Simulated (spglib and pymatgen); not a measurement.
Space group R-3m, hexagonal axes (No. 166); a = b = 4.3406 Å, c = 41.5393 Å, α = β = 90.00°, γ = 120.00°

```tsv
atom	site	symmetry	x	y	z
In	3a	-3m	0.0000	0.0000	0.0000
In	6c	3m	0.0000	0.0000	0.4266
Te	6c	3m	0.0000	0.0000	0.1288
Te	6c	3m	0.0000	0.0000	0.2906
```

Problem. How many optical modes are there at Γ, of which symmetry, and which show in IR and Raman spectra?

Solution. Point group -3m, 7 atoms in the primitive cell, 21 modes. Γ = 3A1g + 3Eg + 4A2u + 4Eu. Acoustic: A2u + Eu. IR active: 3A2u + 3Eu. Raman active: 3A1g + 3Eg. Silent: none. (Labels as in phonopy's character tables, standard setting.)

The structure is the DFT-relaxed one (GGA, GGA+U or r2SCAN) of Materials Project entry mp-541885. Analysis: spglib and pymatgen, 0.01 Å.
